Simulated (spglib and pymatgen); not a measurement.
Space group C2/m (No. 12); a = 10.2805 Å, b = 5.8871 Å, c = 6.0695 Å, α = γ = 90.00°, β = 125.39°

```json
[
 {"atom": "Li", "site": "4i", "symmetry": "m", "x": "0.1298", "y": "0.0000", "z": "0.4050"},
 {"atom": "Ni", "site": "4e", "symmetry": "-1", "x": "0.2500", "y": "0.2500", "z": "0.0000"},
 {"atom": "Ni", "site": "2b", "symmetry": "2/m", "x": "0.0000", "y": "0.5000", "z": "0.0000"},
 {"atom": "Te", "site": "2d", "symmetry": "2/m", "x": "0.0000", "y": "0.5000", "z": "0.5000"},
 {"atom": "O", "site": "4i", "symmetry": "m", "x": "0.2405", "y": "0.5000", "z": "0.1879"},
 {"atom": "O", "site": "8j", "symmetry": "1", "x": "0.4873", "y": "0.2298", "z": "0.2522"},
 {"atom": "O", "site": "4i", "symmetry": "m", "x": "0.2673", "y": "0.0000", "z": "0.2686"}
]
```

Task: Do the factor-group analysis of the Γ-point phonons.

Result: Point group 2/m, 14 atoms in the primitive cell, 42 modes. Γ = 9Ag + 6Bg + 11Au + 16Bu. Acoustic: Au + 2Bu. IR active: 10Au + 14Bu. Raman active: 9Ag + 6Bg. Silent: none. (Labels as in phonopy's character tables, standard setting.)

Coordinates from mp-1280510 of the Materials Project (computed, not measured). (spglib and pymatgen; tolerance 0.01 Å.)
